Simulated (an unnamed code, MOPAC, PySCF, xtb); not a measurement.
Pair of molecules: AsH3 (SMILES [AsH3]) (first 4 atoms) with CH3NO (SMILES NC=O); geometry from B3LYP-D3(BJ)/def2-TZVP, rigid monomers moved along the line of their centres of mass till As1···H8 is 3.87 Å.
(charge 0, multiplicity 1):
```
atom    x (Å)    y (Å)    z (Å)
----  -------  -------  -------
As    -0.0239  -0.1165   0.0247
H     -0.0319   1.4013   0.0242
H     -0.1370  -0.2069  -1.4965
H      1.4915  -0.2007   0.0059
N     -0.5544  -0.6840   4.6891
C      0.4102   0.2308   4.9356
O      1.0310   0.8334   4.0854
H     -0.7959  -0.8993   3.7321
H     -1.0330  -1.1480   5.4403
H      0.5874   0.3842   6.0155
```

Monomers are frozen at their geometry in the pair; levels with a basis set take the counterpoise correction.

The state reached by PM3 isn't checked.

Codes used: unnamed code; MOPAC for PM3 (differences of heats of formation); PySCF for the dispersion terms; xtb for the GFN methods. Each number belongs to the level named beside it.

Problem. One of these levels gives 5.2 kJ/mol for the interaction energy. Which one is it?
A) GFN1-xTB
B) GFN-FF
C) PBE-D3(BJ)/def2-TZVPPD
D) PM3

Solution. D, PM3. The others give -9.1 (GFN-FF), -5.3 (GFN1-xTB), -6.9 (PBE-D3(BJ)/def2-TZVPPD)
